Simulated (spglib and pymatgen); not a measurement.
# Al2(Ni7B2)3 in Fm-3m

Space group Fm-3m (No. 225); a = b = c = 10.354 Å, α = β = γ = 90.00°

| atom | site | symmetry | x | y | z |
|---|---|---|---|---|---|
| Al | 8c | -43m | 0.2500 | 0.2500 | 0.2500 |
| Ni | 32f | .3m | 0.3825 | 0.3825 | 0.3825 |
| Ni | 48h | m.m2 | 0.0000 | 0.1691 | 0.1691 |
| Ni | 4a | m-3m | 0.0000 | 0.0000 | 0.0000 |
| B | 24e | 4m.m | 0.0000 | 0.0000 | 0.2731 |

Q: Describe the stacking of atomic layers parallel to (001) and the surface mesh of an ideal cut.

A: Surface mesh 7.322 Å × 7.322 Å, angle 90.0°, area 53.60 Å². The stacking repeats (up to a lateral shift) every 5.177 Å. Layers (atoms within 0.1 Å grouped), per mesh:

| layer | height (Å) | atoms | gap to next (Å) |
|---|---|---|---|
| 1 | 0.00 | B4 Ni5 | 1.22 |
| 2 | 1.22 | Ni4 | 0.53 |
| 3 | 1.75 | Ni4 | 0.60 |
| 4 | 2.35 | B | 0.24 |
| 5 | 2.59 | Al2 | 0.24 |
| 6 | 2.83 | B | 0.60 |
| 7 | 3.43 | Ni4 | 0.53 |
| 8 | 3.96 | Ni4 | 1.22 |

The structure is the DFT-relaxed one (GGA, GGA+U or r2SCAN) of Materials Project entry mp-1214897. By spglib and pymatgen, symprec 0.01 Å.
